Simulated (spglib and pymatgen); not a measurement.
# La3AlCrS7: a form to analyse

```cif
data_Al2Cr2La6S14
_chemical_formula_sum 'La6 Al2 Cr2 S14'
_space_group_name_H-M_alt 'P63'
_space_group_IT_number 173
_space_group_name_Hall 'P 6c'
_cell_length_a 10.21405
_cell_length_b 10.21405
_cell_length_c 6.05038
_cell_angle_alpha 90.000
_cell_angle_beta 90.000
_cell_angle_gamma 120.000
loop_
_atom_site_label
_atom_site_type_symbol
_atom_site_symmetry_multiplicity
_atom_site_Wyckoff_symbol
_atom_site_fract_x
_atom_site_fract_y
_atom_site_fract_z
_atom_site_occupancy
La1 La 6 c 0.14156 0.37406 0.24591 1
Al1 Al 2 b 0.66667 0.33333 0.16514 1
Cr1 Cr 2 a 0.00000 0.00000 0.02676 1
S1 S 2 b 0.33333 0.66667 0.03328 1
S2 S 6 c 0.51945 0.09987 0.02163 1
S3 S 6 c 0.22918 0.14152 0.27875 1
```

Question: Compute the powder pattern for Cu Kα radiation (λ = 1.54184 Å).

Answer: Simulated powder pattern, Cu Kα, λ = 1.54184 Å (kinematic, ideal powder, no thermal factors, no anomalous dispersion; the 30 strongest lines at most, above 1 %, up to 2θ = 90°):

| 2θ (°) | I/Imax (%) | hkl |
|---|---|---|
| 10.00 | 15 | (1 0 -1 0) |
| 17.76 | 44 | (1 0 -1 1) |
| 20.08 | 12 | (2 0 -2 0) |
| 22.79 | 33 | (1 1 -2 1) |
| 24.94 | 100 | (2 0 -2 1) |
| 26.66 | 41 | (1 2 -3 0)+(2 1 -3 0) |
| 29.53 | 19 | (0002) |
| 30.55 | 15 | (1 2 -3 1)+(2 1 -3 1) |
| 33.82 | 46 | (3 0 -3 1) |
| 34.46 | 26 | (1 1 -2 2) |
| 35.14 | 37 | (2 2 -4 0) |
| 35.97 | 48 | (2 0 -2 2) |
| 36.63 | 26 | (1 3 -4 0)+(3 1 -4 0) |
| 39.64 | 47 | (3 1 -4 1)+(1 3 -4 1) |
| 40.20 | 35 | (1 2 -3 2)+(2 1 -3 2) |
| 43.58 | 8.8 | (4 0 -4 1) |
| 47.08 | 11 | (4 1 -5 0)+(1 4 -5 0) |
| 47.24 | 16 | (3 2 -5 1)+(2 3 -5 1) |
| 47.73 | 18 | (3 1 -4 2)+(1 3 -4 2) |
| 49.57 | 29 | (1 4 -5 1)+(4 1 -5 1) |
| 49.68 | 18 | (2 0 -2 3) |
| 59.32 | 15 | (3 1 -4 3)+(1 3 -4 3) |
| 64.03 | 8.9 | (3 4 -7 0)+(4 3 -7 0) |
| 65.22 | 7.9 | (3 2 -5 3)+(2 3 -5 3) |
| 66.08 | 8.1 | (4 3 -7 1)+(3 4 -7 1) |
| 66.47 | 13 | (5 1 -6 2)+(1 5 -6 2) |
| 67.12 | 11 | (1 4 -5 3)+(4 1 -5 3) |
| 71.68 | 17 | (1 6 -7 1)+(6 1 -7 1) |
| 72.06 | 11 | (3 4 -7 2)+(4 3 -7 2) |
| 86.87 | 9.7 | (6 1 -7 3)+(1 6 -7 3) |

The structure is the DFT-relaxed one (GGA, GGA+U or r2SCAN) of Materials Project entry mp-861904. Analysis: spglib and pymatgen, 0.01 Å.
